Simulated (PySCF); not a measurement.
Gas-phase reaction: B2O3 + BH3 ⇌ B(OH)3 + 2 B

Computed with PySCF (xtb for GFN2) and rigid-rotor harmonic-oscillator thermochemistry at 1 bar. † marks an energy on the PBE0/def2-TZVP geometry and frequencies; other levels use their own. 6-31G* has spherical d functions here. Open shells (unrestricted): B (multiplicity 2, electronic degeneracy 6); the rest are closed-shell singlets. GFN2 has no spin-polarisation term. Spin-orbit splitting is ignored; it lowers the true energy and changes the entropy of B. B3LYP is the form with VWN-RPA correlation. The harmonic model lacks anharmonicity and excited electronic states, which grow with temperature; levels with a mode under 35 cm⁻¹ are left out. Internal rotation in B(OH)3 is treated as a harmonic vibration of one conformer, which makes the entropy rough. Soft modes under 120 cm⁻¹ make the harmonic entropy rough for B2O3. Warning, point group unlike the PBE0 one: B2O3 (GFN2-xTB).

| level | ΔE electronic, kJ | ΔH°(298 K), kJ | ΔS°(298 K), J/K | ΔG°(1600 K), kJ |
|---|---|---|---|---|
| B3LYP/6-31G* | 964 | 974 | 102 | 794 |
| GFN2-xTB | 1590 | 1595 | 104 | 1417 |
| M06-2X/def2-TZVP† | 888 | 901 | 104 | 718 |
| PBE/def2-TZVP† | 920 | 932 | 104 | 749 |
| ωB97M-V/def2-TZVP† | 885 | 898 | 104 | 715 |
ΔH° is lowest at ωB97M-V/def2-TZVP† and highest at GFN2-xTB. No reference value is set beside these.
